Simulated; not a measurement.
A model phase of SiRu is hexagonal.

Simulated powder pattern, Cu Kα, λ = 1.54184 Å (kinematic, ideal powder, no thermal factors, no anomalous dispersion; the 18 strongest lines at most, above 1 %, up to 2θ = 90°):

```json
[
 {"2θ (°)": "29.96", "I/Imax (%)": "19"},
 {"2θ (°)": "30.98", "I/Imax (%)": "76"},
 {"2θ (°)": "34.52", "I/Imax (%)": "8.7"},
 {"2θ (°)": "43.64", "I/Imax (%)": "100"},
 {"2θ (°)": "55.11", "I/Imax (%)": "31"},
 {"2θ (°)": "56.17", "I/Imax (%)": "2.0"},
 {"2θ (°)": "62.25", "I/Imax (%)": "7.0"},
 {"2θ (°)": "64.00", "I/Imax (%)": "12"},
 {"2θ (°)": "64.58", "I/Imax (%)": "8.5"},
 {"2θ (°)": "66.68", "I/Imax (%)": "1.2"},
 {"2θ (°)": "71.16", "I/Imax (%)": "13"},
 {"2θ (°)": "72.80", "I/Imax (%)": "21"},
 {"2θ (°)": "87.84", "I/Imax (%)": "17"},
 {"2θ (°)": "89.93", "I/Imax (%)": "7.2"}
]
```

**Question.** Index the lines and give the lattice centring and cell parameters.

**Answer.** Centring P, a = 3.333 Å, b = 3.333 Å, c = 5.966 Å, α = 90.00°, β = 90.00°, γ = 120.00°. Lines: 29.96° (0002), 30.98° (1 0 -1 0), 34.52° (1 0 -1 1), 43.64° (1 0 -1 2), 55.11° (1 1 -2 0), 56.17° (1 0 -1 3), 62.25° (0004), 64.00° (1 1 -2 2), 64.58° (2 0 -2 0), 66.68° (2 0 -2 1), 71.16° (1 0 -1 4), 72.80° (2 0 -2 2), 87.84° (1 1 -2 4), 89.93° (2 1 -3 0). The structure behind the pattern has space group P6₃/mmc (No. 194); the lines alone need not fix it.

Relaxed structure: PBE, not spin-polarised, no dispersion term. These elements were put into this structure type; it need not be a real phase. (spglib and pymatgen; tolerance 0.01 Å.)
